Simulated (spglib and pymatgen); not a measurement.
```yaml
crystal:
  lattice:
    - [5.47550, 0.00000, 0.00000]
    - [0.00000, 10.89086, 0.00000]
    - [0.00000, 0.00000, 3.71101]
  atoms:
    - { symbol: Sr, position: [0.21462, 0.86484, 0.50000] }
    - { symbol: Sr, position: [0.78538, 0.13516, 0.50000] }
    - { symbol: Sr, position: [0.71462, 0.63516, 0.50000] }
    - { symbol: Sr, position: [0.28538, 0.36484, 0.50000] }
    - { symbol: Cu, position: [0.24205, 0.62153, 0.00000] }
    - { symbol: Cu, position: [0.75795, 0.37847, 0.00000] }
    - { symbol: Cu, position: [0.74205, 0.87847, 0.00000] }
    - { symbol: Cu, position: [0.25795, 0.12153, 0.00000] }
    - { symbol: O, position: [0.50000, 0.50000, 0.00000] }
    - { symbol: O, position: [0.00000, 0.00000, 0.00000] }
    - { symbol: O, position: [0.98647, 0.73205, 0.00000] }
    - { symbol: O, position: [0.01353, 0.26795, 0.00000] }
    - { symbol: O, position: [0.48647, 0.76795, 0.00000] }
    - { symbol: O, position: [0.51353, 0.23205, 0.00000] }
    - { symbol: O, position: [0.20172, 0.59791, 0.50000] }
    - { symbol: O, position: [0.79828, 0.40209, 0.50000] }
    - { symbol: O, position: [0.70172, 0.90209, 0.50000] }
    - { symbol: O, position: [0.29828, 0.09791, 0.50000] }
```

Write the same structure as an XYZ file.


```xyz
18
Lattice="5.4755 0.0000 0.0000 0.0000 10.8909 0.0000 0.0000 0.0000 3.7110" Properties=species:S:1:pos:R:3 pbc="T T T"
Sr     1.1752     9.4189     1.8555
Sr     4.3003     1.4720     1.8555
Sr     3.9129     6.9174     1.8555
Sr     1.5626     3.9734     1.8555
Cu     1.3253     6.7690     0.0000
Cu     4.1502     4.1219     0.0000
Cu     4.0631     9.5673     0.0000
Cu     1.4124     1.3236     0.0000
O      2.7378     5.4454     0.0000
O      0.0000     0.0000     0.0000
O      5.4014     7.9727     0.0000
O      0.0741     2.9182     0.0000
O      2.6637     8.3636     0.0000
O      2.8118     2.5272     0.0000
O      1.1045     6.5118     1.8555
O      4.3710     4.3791     1.8555
O      3.8423     9.8245     1.8555
O      1.6332     1.0663     1.8555
```

The structure is the DFT-relaxed one (GGA, GGA+U or r2SCAN) of Materials Project entry mp-21129. Analysis: spglib and pymatgen, 0.01 Å.
